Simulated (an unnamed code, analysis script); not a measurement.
## Collinear and non-collinear states of CrB2: cost of one run

unnamed code; unnamed-code DFT on spinors from a typed pattern of moment directions; PBEsol, PAW set soft_1; PAW set soft_1. The cell holds 9 atoms.

The input, input.yaml:

```yaml
crystal:
  lattice:
    - [2.97, 0.0, 3.07]
    - [-1.485, 2.5720954492, 3.07]
    - [-1.485, -2.5720954492, 3.07]
  atoms:
    - { symbol: Cr, position: [0.0, 0.0, 0.0], spin: 1.02, spin_axis: [0.0, 0.0, 1.0] }
    - { symbol: Cr, position: [0.3333333333, 0.3333333333, 0.3333333333], spin: 1.02, spin_axis: [0.0, 0.0, 1.0] }
    - { symbol: Cr, position: [0.6666666667, 0.6666666667, 0.6666666667], spin: 1.02, spin_axis: [0.0, 0.0, 1.0] }
    - { symbol: B, position: [0.1666666666, 0.5, 0.8333333333] }
    - { symbol: B, position: [0.5, 0.8333333334, 0.1666666667] }
    - { symbol: B, position: [0.8333333333, 0.1666666667, 0.5] }
    - { symbol: B, position: [0.5, 0.1666666666, 0.8333333333] }
    - { symbol: B, position: [0.8333333334, 0.5, 0.1666666667] }
    - { symbol: B, position: [0.1666666667, 0.8333333333, 0.5] }
kpoints:
  mp_grid: { grid: [10, 10, 10] }
hamiltonian:
  xc: pbesol
  pseudopotentials: { kind: paw, paw: { folder: soft_1 }, xc_functional: pbe }
scf:
  occupations: { method: fermi_dirac, width: 0.05 }
  max_iter: 120
  convergence: { dr2_threshold: 1.0e-08 }
  lower_state_search: "off"
basis:
  ecutwfc: 420.0
magnetization:
  noncollinear: true
```

Launch:

```
$ dft run input.yaml --threads 2 --pin off --max-ram 5632MiB --backend cpu --events-out ev --progress --plain --runs-dir out
```

For reference, a run of the same kind (9 atoms, 32 k-points, 43 bands, 1,379 plane waves and two spins; 17 SCF cycles) took 15 s and 0.41 GiB on the same hardware.

Q: Estimate wall time and peak memory on 2 threads of Arm Neoverse V1, shared host.

A cutoff of 420 eV is a sphere of radius 10.5 Å⁻¹, so a cell of 70 Å³ holds about V·G³/6π² = 1,375 plane waves. Symmetry cuts the 10×10×10 mesh from 1000 to 116 points. The run has 116 k-points, 78 bands, 1,379 plane waves and two-component spinors. Taking the work of a cycle as k-points × spins × bands × plane waves, that is 6.6 times the reference, or 98 s at the reference's 17 cycles. The run needed as many. One copy of the wavefunctions takes 0.37 GiB at 16 bytes a coefficient, against 0.057 GiB in the reference; grids, projectors and work arrays come on top. Measured: about 2.7 min, with a peak of 1.2 GiB. The run took longer than the estimate, which leaves out the steps that grow as the square of the band count.

[Logs and program files are shortened in this print: banners, set-up blocks, solver, clock and traceback lines can be left out without a mark of their own.]

[Logs are printed without paths, hosts, clocks, repeated set-up lines and the standing remarks that a program may print on its own settings, such as how far it seeks lower states.]

[Hosts, paths, dates, database ids (printed as entryN), source tags and the programs' standing remarks are cut or masked in the printed files.]
